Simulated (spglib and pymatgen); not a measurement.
## FeAg(SO4)2 in C2/m

Space group C2/m (No. 12); a = 8.133 Å, b = 5.243 Å, c = 7.505 Å, α = γ = 90.00°, β = 92.53°

```csv
atom,site,symmetry,x,y,z
Fe,2a,2/m,0.0000,0.0000,0.0000
Ag,2c,2/m,0.5000,0.5000,0.5000
S,4i,m,0.3635,0.0000,0.2147
O,4i,m,0.2943,0.0000,0.3900
O,8j,1,0.4711,0.2328,0.1951
O,4i,m,0.2393,0.0000,0.0625
```

Do the factor-group analysis of the Γ-point phonons.

Point group 2/m, 12 atoms in the primitive cell, 36 modes. Γ = 9Ag + 6Bg + 8Au + 13Bu. Acoustic: Au + 2Bu. IR active: 7Au + 11Bu. Raman active: 9Ag + 6Bg. Silent: none. (Labels as in phonopy's character tables, standard setting.)

Coordinates from mp-1212721 of the Materials Project (computed, not measured). Analysis: spglib and pymatgen, 0.01 Å.
